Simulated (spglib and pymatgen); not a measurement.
```
CELL_PARAMETERS angstrom
     12.65911     0.00000     0.00000
      0.00000     4.87896     0.00000
      0.00000     0.00000    16.29576
ATOMIC_POSITIONS crystal
  K  0.40780 0.25000 0.45390
  K  0.59220 0.75000 0.54610
  K  0.09220 0.75000 0.95390
  K  0.90780 0.25000 0.04610
  Eu 0.10040 0.25000 0.57610
  Eu 0.89960 0.75000 0.42390
  Eu 0.39960 0.75000 0.07610
  Eu 0.60040 0.25000 0.92390
  Eu 0.36430 0.25000 0.71970
  Eu 0.63570 0.75000 0.28030
  Eu 0.13570 0.75000 0.21970
  Eu 0.86430 0.25000 0.78030
  Cd 0.30270 0.25000 0.92380
  Cd 0.69730 0.75000 0.07620
  Cd 0.19730 0.75000 0.42380
  Cd 0.80270 0.25000 0.57620
  Cd 0.37040 0.25000 0.21950
  Cd 0.62960 0.75000 0.78050
  Cd 0.12960 0.75000 0.71950
  Cd 0.87040 0.25000 0.28050
  Sb 0.07850 0.25000 0.37260
  Sb 0.92150 0.75000 0.62740
  Sb 0.42150 0.75000 0.87260
  Sb 0.57850 0.25000 0.12740
  Sb 0.12260 0.25000 0.80780
  Sb 0.87740 0.75000 0.19220
  Sb 0.37740 0.75000 0.30780
  Sb 0.62260 0.25000 0.69220
  Sb 0.71090 0.25000 0.41270
  Sb 0.28910 0.75000 0.58730
  Sb 0.78910 0.75000 0.91270
  Sb 0.21090 0.25000 0.08730
```

### Question
Reduce this cell to its standard setting and name the space group.

### Answer
Orthorhombic, point group mmm, Pearson symbol oP32; the primitive cell holds 32 atoms. Sites, in one of the equivalent choices of origin:

Space group Pnma (No. 62); a = 12.6591 Å, b = 4.8790 Å, c = 16.2958 Å, α = 90.00°, β = 90.00°, γ = 90.00°

| atom | site | symmetry | x | y | z |
|---|---|---|---|---|---|
| K | 4c | .m. | 0.4078 | 0.2500 | 0.4539 |
| Eu | 4c | .m. | 0.1004 | 0.2500 | 0.5761 |
| Eu | 4c | .m. | 0.1357 | 0.7500 | 0.2197 |
| Cd | 4c | .m. | 0.1973 | 0.7500 | 0.4238 |
| Cd | 4c | .m. | 0.3704 | 0.2500 | 0.2195 |
| Sb | 4c | .m. | 0.0785 | 0.2500 | 0.3726 |
| Sb | 4c | .m. | 0.1226 | 0.2500 | 0.8078 |
| Sb | 4c | .m. | 0.2109 | 0.2500 | 0.0873 |

Coordinates from mp-1204226 of the Materials Project (computed, not measured). By spglib and pymatgen, symprec 0.01 Å.
